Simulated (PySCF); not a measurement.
B3LYP has the VWN-RPA correlation part, as in Gaussian. Excitations are Tamm–Dancoff values on a coarser integration grid. The basis has no diffuse functions, so Rydberg states are missing or too high.

Cartesian coordinates (Å):
```xyz
6

O      2.1550    -0.3181     0.5626
C      1.0898    -0.0628     0.1756
C     -0.1106     0.2380    -0.2793
O     -1.1779    -0.6279    -0.0602
H     -0.2300     1.1048    -0.9162
H     -1.7368    -0.2620     0.6364
```
Charge 0, multiplicity 1.

Q: Estimate the total energy, HOMO, dipole moment, S1 excitation (TDA) and T1 excitation (TDA) that B3LYP-D3(BJ)/def2-TZVP run with PySCF 2.14.0 returns for this input.

A: 
```json
{
  "total_energy": "-6201.56 eV",
  "HOMO": "-6.53 eV",
  "dipole_moment": "2.09 D",
  "S1 excitation (TDA)": "3.04 eV",
  "T1 excitation (TDA)": "2.60 eV"
}
```
